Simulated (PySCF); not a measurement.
Gas-phase reaction: Si + HCl = SiHCl

Method: PySCF energies plus ideal-gas RRHO corrections (1 bar). † marks an energy on the PBE0/def2-TZVP geometry and frequencies; other levels use their own. 6-31G* has spherical d functions here. Open shells (unrestricted): Si (multiplicity 3, electronic degeneracy 9); the rest are closed-shell singlets. Spin-orbit splitting is ignored; it lowers the true energy and changes the entropy of Si. B3LYP is the form with VWN-RPA correlation. SiHCl: computed as isolated molecules; such fragments, hydroxides, amides, oligomers or adducts are transient or little studied in the gas. The harmonic model lacks anharmonicity and excited electronic states, which grow with temperature; levels with a mode under 35 cm⁻¹ are left out.

```json
[
 {"level": "B3LYP/def2-TZVP†", "ΔE electronic, kJ": "-298", "ΔH°(298 K), kJ": "-300", "ΔS°(298 K), J/K": "-104", "ΔG°(600 K), kJ": "-237"},
 {"level": "BLYP/def2-TZVP†", "ΔE electronic, kJ": "-299", "ΔH°(298 K), kJ": "-301", "ΔS°(298 K), J/K": "-104", "ΔG°(600 K), kJ": "-238"},
 {"level": "HF/6-31G*", "ΔE electronic, kJ": "-207", "ΔH°(298 K), kJ": "-208", "ΔS°(298 K), J/K": "-104", "ΔG°(600 K), kJ": "-145"},
 {"level": "HF/def2-TZVP†", "ΔE electronic, kJ": "-210", "ΔH°(298 K), kJ": "-212", "ΔS°(298 K), J/K": "-104", "ΔG°(600 K), kJ": "-148"},
 {"level": "PBE/def2-TZVP†", "ΔE electronic, kJ": "-304", "ΔH°(298 K), kJ": "-306", "ΔS°(298 K), J/K": "-104", "ΔG°(600 K), kJ": "-243"},
 {"level": "PBE0/def2-QZVP†", "ΔE electronic, kJ": "-294", "ΔH°(298 K), kJ": "-296", "ΔS°(298 K), J/K": "-104", "ΔG°(600 K), kJ": "-233"},
 {"level": "PBE0/def2-SVP†", "ΔE electronic, kJ": "-291", "ΔH°(298 K), kJ": "-293", "ΔS°(298 K), J/K": "-104", "ΔG°(600 K), kJ": "-229"},
 {"level": "r2SCAN/def2-TZVP†", "ΔE electronic, kJ": "-299", "ΔH°(298 K), kJ": "-301", "ΔS°(298 K), J/K": "-104", "ΔG°(600 K), kJ": "-237"}
]
```
ΔH° is lowest at PBE/def2-TZVP† and highest at HF/6-31G*. No reference value is set beside these.
